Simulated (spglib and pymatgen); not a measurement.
YAu$_{2}$ in I4/mmm

```cif
data_Au4Y2
_chemical_formula_sum 'Y2 Au4'
_space_group_name_H-M_alt 'I4/mmm'
_space_group_IT_number 139
_space_group_name_Hall '-I 4 2'
_cell_length_a 3.72282
_cell_length_b 3.72282
_cell_length_c 9.03124
_cell_angle_alpha 90.000
_cell_angle_beta 90.000
_cell_angle_gamma 90.000
loop_
_atom_site_label
_atom_site_type_symbol
_atom_site_symmetry_multiplicity
_atom_site_Wyckoff_symbol
_atom_site_fract_x
_atom_site_fract_y
_atom_site_fract_z
_atom_site_occupancy
Y1 Y 2 a 0.00000 0.00000 0.00000 1
Au1 Au 4 e 0.00000 0.00000 0.33485 1
```

Q: Do the factor-group analysis of the Γ-point phonons.

A: Point group 4/mmm, 3 atoms in the primitive cell, 9 modes. Γ = A1g + Eg + 2A2u + 2Eu. Acoustic: A2u + Eu. IR active: A2u + Eu. Raman active: A1g + Eg. Silent: none. (Labels as in phonopy's character tables, standard setting.)

Structure: Materials Project mp-1018113, relaxed with DFT. By spglib and pymatgen, symprec 0.01 Å.
